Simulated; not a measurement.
Job for the program: R-CCSD(T)/cc-pV(D+d)Z on CH6Si2 (SMILES C[Si][SiH3]), a point of a torsion scan. Files ending in .json are basis or fitting sets from the Basis Set Exchange.

Input for the program:
```yaml
crystal:
  periodic: [false, false, false]
  atoms:
    - {symbol: C, position_ang: [1.75143616, -0.07687638, 0.03201554]}
    - {symbol: Si, position_ang: [0.32550610, 0.64907146, -1.04578427]}
    - {symbol: Si, position_ang: [-1.61876535, 0.11231915, 0.05115055]}
    - {symbol: H, position_ang: [1.65439881, -1.15784066, 0.12556103]}
    - {symbol: H, position_ang: [2.73153944, 0.12386442, -0.39629141]}
    - {symbol: H, position_ang: [1.74639885, 0.33979712, 1.03867518]}
    - {symbol: H, position_ang: [-1.86546109, -0.26626406, 1.45451863]}
    - {symbol: H, position_ang: [-2.23743738, -0.98252798, -0.72137551]}
    - {symbol: H, position_ang: [-2.50686455, 1.27532622, -0.14249279]}
basis:
  gaussian:
    orbitals: cc-pV_D+d_Z.json
magnetization: {spin_polarized: false}
correlation: {method: ccsd_t, electrons: outside_noble_gas}
scf: {lower_state_search: off}
```

The log:

```
WARN dft: RAYON_NUM_THREADS=1 ignored (pool sized by the plan → 1); use --threads N
Functional definition: HF
these checks for a lower state are left out or cut short: stability, starts, cluster_reference, orbital_swaps, neighbouring_geometries, increment
integrals: 0.10 GiB planned
902 factors; integrals over basis functions are off by at most 1.1e-3 eV
mean field: 0.19 GiB planned
mean field evaluation 1: about -16846.2728 eV, gradient 2.3e1 eV
mean field evaluation 2: about -16846.2737 eV, gradient 2.3e1 eV
mean field evaluation 4: about -16848.2169 eV, gradient 2.7e0 eV
mean field evaluation 8: about -16848.2654 eV, gradient 1.2e-4 eV
mean field -16848.26537277 eV, -619.1623322848 hartree, gradient 1.6e-6 eV, S^2 0.000000; 0 other end points of the search recorded, 0 dependent functions left out
11 core orbitals not correlated
reference -16848.26537277 eV, -619.1623322848 hartree; 9, 9 occupied and 70, 70 virtual orbitals, 902 factors
second order -9.05496220 eV of doubles, -0.00000000 eV of singles
coupled cluster: 0.25 GiB planned
cycle   1  -10.20487240 eV  change    -1.1e0 eV  update   9.0e-2
cycle   2  -10.65712035 eV  change   -4.5e-1 eV  update   3.4e-2
cycle   3  -10.69912780 eV  change   -4.2e-2 eV  update   1.2e-2
cycle   4  -10.69485315 eV  change    4.3e-3 eV  update   5.2e-3
cycle   5  -10.69423545 eV  change    6.2e-4 eV  update   1.8e-3
cycle   6  -10.69420644 eV  change    2.9e-5 eV  update   7.6e-4
cycle   7  -10.69426753 eV  change   -6.1e-5 eV  update   2.9e-4
cycle   8  -10.69437437 eV  change   -1.1e-4 eV  update   1.1e-4
cycle   9  -10.69437761 eV  change   -3.2e-6 eV  update   4.8e-5
cycle  10  -10.69437370 eV  change    3.9e-6 eV  update   2.3e-5
cycle  11  -10.69438169 eV  change   -8.0e-6 eV  update   1.4e-5
perturbative correction -0.31147674 eV, -0.0114465591 hartree
Total energy: -16859.27123120 eV, -619.5667901220 hartree
Checks for a lower state left out: stability, starts, cluster_reference, orbital_swaps, neighbouring_geometries, increment
```

The calculation finished and met its thresholds.

Cost: about 5 core-seconds (a rough figure).
